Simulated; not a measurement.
Ta (bcc), cell Ta54, started from the crystal [in the run: it stayed crystalline; mean temperature 289 K (target 300 K)]; MD at a mean temperature of 289 K and a mean pressure of 0.0 GPa, 7.5 ps sampled (in preparation the cell's shape was held), k-points: one point, (1/4, 1/4, 1/4), no spin polarisation or spin-orbit coupling.

Prepared at the same level. The single k-point off the zone centre breaks the cell's symmetry and adds a spurious shear stress. On the run's last frame a denser k-mesh moved the forces by 0.072 eV/Å rms, the static pressure by -0.09 GPa and the free energy by 12 meV/atom, which is about how far such values are converged. Warnings of the run: stress scf threshold loose, symmetry auto disabled.

**Question.** Give the volume per atom; coordination of Ta (bonds up to Ta-Ta 4.02 Å) at the level PBE.

**Answer.** 
- volume per atom = 18.4 Å³
- coordination of Ta (bonds up to Ta-Ta 4.02 Å) = 14.00 (14-fold 100 %)
